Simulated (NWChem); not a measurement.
|  | SMILES | formula | geometry optimised at |
|---|---|---|---|
| A | OCB(O)F | CH4BFO2 | PBE0/def2-SVP |
| B | [CH3][Hf]([CH3])=[S] | C2H6HfS | PBE0/def2-SVP |
| C | [BiH2][SiH3] | SiBiH5 | PBE0/def2-SVP |
| D | [F][Ga]([OH])[O]C | CH4FGaO2 | PBE0/def2-SVP |

Task: Rank by dipole moment, lowest first, as NWChem gives it at OLYP/def2-SVP; def2 core potentials past Kr. Flexible species stand in one conformer each, which need not be the lowest.

Result: C (1.03 D), D (1.76 D), A (2.34 D), B (5.61 D)
